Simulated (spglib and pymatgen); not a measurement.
```
CELL_PARAMETERS angstrom
      3.14801     0.00000     0.00000
      0.00000     3.14801     0.00000
      0.00000     0.00000     4.28170
ATOMIC_POSITIONS crystal
  Zr 0.50000 0.50000 0.50000
  Hg 0.00000 0.00000 0.00000
```

**Question.** Compute the reciprocal basis b1, b2, b3 (a_i·b_j = 2π δ_ij).

**Answer.** rows in 1/Å:
```
1.9959  0.0000  0.0000
0.0000  1.9959  0.0000
0.0000  0.0000  1.4675
```

Zone volume 5.846 Å⁻³.

**Question.** Reduce the Γ-centred 14×14×10 Monkhorst–Pack mesh by symmetry and time reversal: how many points are left?

**Answer.** 216 of 1960.

The structure is the DFT-relaxed one (GGA, GGA+U or r2SCAN) of Materials Project entry mp-2510. Worked out with spglib and pymatgen to 0.01 Å.
